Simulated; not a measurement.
One thermal frame of Mo, cell Mo48, held well above this temperature first [in the run: it was liquid; mean temperature 3608 K (target 3620 K); density 8.48 g/cm³, volume +4 % from the start cell's; mean pressure -0.4 GPa against a target of 0], 3620 K, computed (plane waves, PAW) at several levels on the same positions and k-sampling (one point, (1/4, 1/4, 1/4)); no spin polarisation or spin-orbit coupling.

The frame comes from MD with PBE. The base level is PBE (cutoff 420 eV), whose static pressure on this k-sampling is -4.3 GPa. On the run's last frame a denser k-mesh moved the forces by 0.051 eV/Å rms, the static pressure by -0.02 GPa and the free energy by 0 meV/atom, which is about how far such values are converged. That check is the base level's. Differences between levels on one k-sampling err less than the absolute values. Cutoffs of the other levels: 500 eV for r2SCAN, the files' default (420 eV for most) otherwise. Volume per atom 18.79 Å³.

```csv
level,static pressure less the base's (GPa),rms force change from the base (eV/Å),cost
PBE,0,0,(base)
r2SCAN,___,___,around 4 core-minutes (rough)
PBEsol,___,___,roughly 60 core-seconds
LDA,___,0.18,about 60 core-seconds (a rough figure)
```

Task: Complete the blanks.

Result: 
- r2SCAN, static pressure less the base's (GPa): -2.8
- r2SCAN, rms force change from the base (eV/Å): 0.08
- PBEsol, static pressure less the base's (GPa): -6.0
- PBEsol, rms force change from the base (eV/Å): 0.10
- LDA, static pressure less the base's (GPa): -9.5

The program is a first-principles code.
